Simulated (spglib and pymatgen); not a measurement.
```cif
data_Na2Pr4Se6
_chemical_formula_sum 'Na2 Pr4 Se6'
_space_group_name_H-M_alt 'Immm'
_space_group_IT_number 71
_space_group_name_Hall '-I 2 2'
_cell_length_a 4.23638
_cell_length_b 5.99893
_cell_length_c 12.83638
_cell_angle_alpha 90.000
_cell_angle_beta 90.000
_cell_angle_gamma 90.000
loop_
_atom_site_label
_atom_site_type_symbol
_atom_site_symmetry_multiplicity
_atom_site_Wyckoff_symbol
_atom_site_fract_x
_atom_site_fract_y
_atom_site_fract_z
_atom_site_occupancy
Na1 Na 2 a 0.00000 0.00000 0.00000 1
Pr1 Pr 4 i 0.00000 0.00000 0.33586 1
Se1 Se 2 d 0.00000 0.50000 0.00000 1
Se2 Se 4 j 0.50000 0.00000 0.16676 1
```

Task: Decompose the zone-centre vibrations into irreducible representations and say which are IR or Raman active.

Result: Point group mmm, 6 atoms in the primitive cell, 18 modes. Γ = 2Ag + 2B2g + 2B3g + 4B1u + 4B2u + 4B3u. Acoustic: B1u + B2u + B3u. IR active: 3B1u + 3B2u + 3B3u. Raman active: 2Ag + 2B2g + 2B3g. Silent: none. (Labels as in phonopy's character tables, standard setting.)

Structure: Materials Project mp-1220945, relaxed with DFT. Worked out with spglib and pymatgen to 0.01 Å.
